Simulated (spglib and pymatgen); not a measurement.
This cell was written in a non-standard basis with a shifted origin.

```
Sr2FeO3F
1.0
    3.92983     0.00000   -13.03260
    1.96492     1.96492    -6.51630
    1.96492     1.96492     6.51630
F Fe O Sr
1 1 3 2
Direct
  0.04061   0.53640   0.25970
  0.04061   0.73210   0.06400
  0.04061   0.88220   0.91390
  0.54061   0.70780   0.08830
  0.54061   0.20780   0.58830
  0.04061   0.07880   0.71730
  0.04061   0.35020   0.44590
```

Q: Determine the space group and list the independent atoms.

A: Tetragonal, point group 4mm, Pearson symbol tI14; the primitive cell holds 7 atoms. Sites, in one of the equivalent choices of origin:

Space group I4mm (No. 107); a = 3.930 Å, b = 3.930 Å, c = 13.033 Å, α = 90.00°, β = 90.00°, γ = 90.00°

```tsv
atom	site	symmetry	x	y	z
Sr	2a	4mm	0.0000	0.0000	0.1348
Sr	2a	4mm	0.0000	0.0000	0.8634
Fe	2a	4mm	0.0000	0.0000	0.4815
O	2a	4mm	0.0000	0.0000	0.3314
O	4b	2mm.	0.0000	0.5000	0.0058
F	2a	4mm	0.0000	0.0000	0.6772
```

Coordinates from mp-1218828 of the Materials Project (computed, not measured). Analysis: spglib and pymatgen, 0.01 Å.
